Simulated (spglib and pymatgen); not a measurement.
A powder of PW₃ is tetragonal.

Simulated powder pattern, Cu Kα, λ = 1.54184 Å (kinematic, ideal powder, no thermal factors, no anomalous dispersion; the 18 strongest lines at most, above 1 %, up to 2θ = 90°):

| 2θ (°) | I/Imax (%) |
|---|---|
| 32.79 | 33 |
| 37.61 | 92 |
| 38.56 | 39 |
| 39.26 | 53 |
| 40.73 | 28 |
| 41.40 | 14 |
| 41.95 | 100 |
| 45.44 | 24 |
| 46.76 | 11 |
| 59.90 | 18 |
| 66.77 | 22 |
| 67.09 | 19 |
| 67.25 | 14 |
| 68.75 | 11 |
| 70.08 | 17 |
| 72.08 | 15 |
| 78.88 | 13 |
| 86.25 | 12 |

Problem. What lattice and cell parameters give these lines?

Solution. Centring I, a = 9.9064 Å, b = 9.9064 Å, c = 4.8578 Å, α = 90.00°, β = 90.00°, γ = 90.00°. Lines: 32.79° (301), 37.61° (231)+(321), 38.56° (330), 39.26° (112), 40.73° (240)+(420), 41.40° (202), 41.95° (411)+(141), 45.44° (222), 46.76° (510)+(150), 59.90° (611)+(161), 66.77° (550)+(170), 67.09° (233)+(323), 67.25° (352)+(532), 68.75° (602), 70.08° (413)+(143), 72.08° (271)+(721), 78.88° (552)+(712), 86.25° (831)+(381). The structure behind the pattern has space group I-4 (No. 82); the lines alone need not fix it.

The structure is the DFT-relaxed one (GGA, GGA+U or r2SCAN) of Materials Project entry mp-1106195. Worked out with spglib and pymatgen to 0.01 Å.
